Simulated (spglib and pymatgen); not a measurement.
## ErCuSb2 structure problem

An unreduced description of a crystal follows.

```
CELL_PARAMETERS angstrom
     -8.97801     4.32567    -5.71767
     -8.27375     6.40875    -2.05263
     10.03428    -0.81556     3.51969
ATOMIC_POSITIONS crystal
  Cu 0.97954 0.76859 0.26682
  Cu 0.97954 0.26859 0.76682
  Er 0.73240 0.51573 0.01968
  Er 0.22668 0.52145 0.01396
  Sb 0.47954 0.26859 0.76682
  Sb 0.47954 0.76859 0.26682
  Sb 0.63951 0.10862 0.42679
  Sb 0.31957 0.92856 0.60685
```

Q: Determine the space group and list the independent atoms.

A: Tetragonal, point group 4/mmm, Pearson symbol tP8; the primitive cell holds 8 atoms. Sites, in one of the equivalent choices of origin:

Space group P4/nmm, origin choice 1 (No. 129); a = b = 4.274 Å, c = 9.771 Å, α = β = γ = 90.00°

| atom | site | symmetry | x | y | z |
|---|---|---|---|---|---|
| Er | 2c | 4mm | 0.5000 | 0.0000 | 0.2471 |
| Cu | 2b | -4m2 | 0.5000 | 0.5000 | 0.5000 |
| Sb | 2a | -4m2 | 0.0000 | 0.0000 | 0.0000 |
| Sb | 2c | 4mm | 0.0000 | 0.5000 | 0.3400 |

The structure is the DFT-relaxed one (GGA, GGA+U or r2SCAN) of Materials Project entry mp-1079261. (spglib and pymatgen; tolerance 0.01 Å.)
